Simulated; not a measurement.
**A self-consistent single point of CaP₂Ru₂ (P1, 5 atoms in the cell) with the unnamed code**

Level of theory: PBEsol, PAW files made with PBE (plane waves; the unnamed code).

The input file:

Input for the unnamed code:
```yaml
crystal:
  lattice:
    - [-2.023300, 2.023300, 4.963670]
    - [2.023300, -2.023300, 4.963670]
    - [2.023300, 2.023300, -4.963670]
  atoms:
    - { symbol: Ca, position: [0.010936, -0.005288, 0.021463] }
    - { symbol: P, position: [0.619047, 0.625294, -0.023187] }
    - { symbol: P, position: [0.395350, 0.375896, 0.032781] }
    - { symbol: Ru, position: [0.721254, 0.256537, 0.475636] }
    - { symbol: Ru, position: [0.253413, 0.747561, 0.493308] }
kpoints:
  mp_grid:
    grid: [4, 4, 6]
hamiltonian:
  xc: pbesol
  pseudopotentials:
    paw: { folder: ./paw }
    kind: paw
scf:
  occupations:
    method: fermi_dirac
    width: 0.1 eV
output:
  forces: true
  eigenvalues: true
  stress: true
```

Log, with long lists cut:

```
WARN basis.ecutwfc = 420 eV, the default
basis.fft_grid_basis auto: the FFT boxes are laid along the combinations [[1, 0, 1], [0, 1, 1], [0, 0, 1]] of the cell's own vectors, 4.047, 4.047 and 5.729 Å …
Pseudopotentials: kind: paw
Pseudopotential: Ca, paw, valence charge 10
Pseudopotential: P, paw, valence charge 5
Pseudopotential: Ru, paw, valence charge 16
Crystal: 5 atoms, lattice volume = 81.280 Å³
Basis set: ecut = 420 eV, 1621 PW (Γ), FFT grids on a1+a3, a2+a3, a3, exchange–correlation on 60×60×80 points (8 copies of the dense FFT grid, shifted against one another)
Bands: 32, of which v1, the nominal top of the filled ones, is band 26 counted from 1 (25 counted from 0)
Symmetry: 1 space group operations
Space group: P1 (ITA 1), of the structure as read, at distance tolerance 4.3e-5 Å
k-points: 52 of 96 (time reversal used)
PAW frozen core: Ca, regenerated for the run's functional, and the local potential with it
PAW frozen core: P, regenerated for the run's functional, and the local potential with it
PAW frozen core: Ru, regenerated for the run's functional, and the local potential with it
Initial density: superposition of atomic densities (chi_scale 0.1, normalization cell, long waves kept (reshape's long-wave potential 0.00 eV rms))
Initial wavefunctions: pseudopotential atomic-orbital guess
Eigensolver: davidson
Functional: x = pbesol(κ = 0.804, μ = 0.12345679012345678), c = pbesol(β = 0.046)
SCF iter   1: F=—  HF=-14917.293776 eV  |F-HF|=—  |Δ(HF+E_count)|=         —  Δρ=1.62e-1  dr2=4.31e1  ethr=3.10e-3  ⟨swp⟩=8.0  Hψ=8709  notcnv=0
all-band conjugate gradients solve this SCF's bands
preconditioner: auto → Kerker (q_TF=auto, 2.533 Å⁻¹)
SCF iter   2: F=—  HF=-14911.954496 eV  |F-HF|=—  |Δ(HF+E_count)|=    5.34e0  Δρ=4.77e-2  dr2=2.96e0  ethr=3.10e-3  ⟨swp⟩=4.6  Hψ=4054  notcnv=0
SCF iter   3: F=—  HF=-14911.478436 eV  |F-HF|=—  |Δ(HF+E_count)|=   4.76e-1  Δρ=1.51e-2  dr2=2.75e-1  ethr=3.10e-3  ⟨swp⟩=3.0  Hψ=2680  notcnv=0
SCF iter   4: F=—  HF=-14911.425499 eV  |F-HF|=—  |Δ(HF+E_count)|=   5.29e-2  Δρ=3.55e-3  dr2=2.03e-2  ethr=5.29e-4  ⟨swp⟩=3.3  Hψ=2465  notcnv=0  defer=2
SCF iter   5: F=—  HF=-14911.420804 eV  |F-HF|=—  |Δ(HF+E_count)|=   4.70e-3  Δρ=1.06e-3  dr2=2.02e-3  ethr=3.90e-5  ⟨swp⟩=2.2  Hψ=2324  notcnv=0  defer=1
SCF iter   6: F=—  HF=-14911.420307 eV  |F-HF|=—  |Δ(HF+E_count)|=   4.97e-4  Δρ=3.88e-4  dr2=3.16e-4  ethr=3.88e-6  ⟨swp⟩=2.0  Hψ=2344  notcnv=0
SCF iter   7: F=—  HF=-14911.420233 eV  |F-HF|=—  |Δ(HF+E_count)|=   7.37e-5  Δρ=9.95e-5  dr2=2.16e-5  ethr=6.08e-7  ⟨swp⟩=2.3  Hψ=2264  notcnv=0
SCF iter   8: F=—  HF=-14911.420225 eV  |F-HF|=—  |Δ(HF+E_count)|=   8.58e-6  Δρ=2.43e-5  dr2=1.03e-6  ethr=4.16e-8  ⟨swp⟩=2.0  Hψ=2572  notcnv=0
SCF iter   9: F=-14911.420224 eV  HF=-14911.420224 eV  |F-HF|=5.52e-8  |Δ(HF+E_count)|=   3.00e-7  Δρ=7.08e-6  dr2=7.77e-8  ethr=1.92e-10  ⟨swp⟩=11.6  Hψ=9189  notcnv=0
SCF 1 converged in 9 iterations: F = -14911.420224 eV  dr2 = 7.77e-8
SCF converged after 9 iterations
Free energy (F): -14911.420224 eV
Harris-Foulkes:  -14911.420224 eV  (|F-HF|=5.52e-8)
Internal energy: -14911.368422 eV  (E = F + TS)
E sigma→0 (E₀):  -14911.394323 eV
Entropy (-TS):   -0.051802 eV (-10.360 meV/atom)
Fermi energy:    14.412615 eV
--- Per-component energies (eV) ---
  E_band       = -391.701358
  E_kinetic    = 1326.476581
  E_local      = -4900.960775  (includes V_loc(G=0)·N_el)
  E_nonlocal   = 988.255264
  E_hartree    = 1788.361886
  E_xc         = -613.881551
  E_vxc        = -715.547005  (∫ρ·V_xc dr)
  E_paw        = -8813.457628  (= ΣΔE_a)
  E_vpaw       = -666.658184  (= ΣTr[D̂ρ^β])
  E_aug_tail   = 0.001262  (compensation charges beyond the density's cutoff)
  E_ewald      = -4686.881041
  E_core_change = 0.717580  (= ΣΔE_core)
  E_smearing   = -0.051802  (= −TS)
  E_closure    = -0.000000  (closes the sum)
  Σ components = -14911.420224   (vs F -14911.420224, Δ=0.00e0)
--- Forces (eV/Å), atoms counted from 1 ---
  atom   1  Ca    -0.01774710    -0.21548897     0.48564135
  atom   2  P      0.56638808     0.60917627     0.25564467
  atom   3  P     -0.50595216    -2.24682105     0.39019575
  atom   4  Ru    -0.84829607     3.04023663    -0.82879067
  atom   5  Ru     0.80559194    -1.18712235    -0.30260355
  max |Σ_I F_I| component: 8.75e-5 eV/Å
--- Stress (GPa, compression-positive) ---
       -2.294024      -0.533986      -1.956308
       -0.533986       0.434301      -5.529628
       -1.956308      -5.529629      -2.786915
  P = ⅓ Tr σ = -1.5489 GPa (-15.489 kbar)
  The stress holds the Pulay correction. Without it, at fixed plane waves, as pw.x and ABINIT print it: P = -1.6470 GPa
--- Band table (eV; the first three rows and the last of 52) ---
  k-point 0: bands = ["-58.1635", "-58.1010", "-28.4751", "-28.4581", "-28.2187", "-28.1446", "-28.0823", "-28.0214", "-26.0787", "-7.2265", "-7.2228", "-7.1982", "1.4074", "3.5860", "7.4299", "8.8584", "8.9657", "9.7806", "10.1512", "11.0487", [...]
  k-point 1: bands = ["-58.1563", "-58.1080", "-28.4836", "-28.3941", "-28.2654", "-28.1474", "-28.0888", "-28.0304", "-26.0766", "-7.2461", "-7.2395", "-7.1949", "1.7454", "3.6931", "7.7752", "8.5219", "9.1633", "9.9276", "10.2112", "10.4426", [...]
  k-point 2: bands = ["-58.1421", "-58.1219", "-28.5083", "-28.4331", "-28.2351", "-28.1311", "-28.0834", "-28.0326", "-26.0724", "-7.2784", "-7.2690", "-7.1890", "2.3554", "3.8892", "7.7573", "8.7656", "9.1826", "9.7428", "10.1215", "10.8354", [...]
  k-point 51: bands = ["-58.1635", "-58.1010", "-28.4751", "-28.4581", "-28.2197", "-28.1446", "-28.0841", "-28.0214", "-26.0749", "-7.2245", "-7.2214", "-7.2155", "2.2616", "2.5268", "7.4877", "9.0405", "9.1372", "9.7817", "9.9737", "10.6029", [...]
```

The run converged in 9 iterations.

The starting cell comes from a database of computed structures (which also holds hypothetical and non-ambient phases and stackings), without a prior relaxation at this level. Its atoms were displaced at random from the sites of space group no. 139. Spin polarisation is off. Forces in this geometry exceed 1 eV/Å. The unnamed code's pressure includes its estimate of the finite-basis (Pulay) stress.
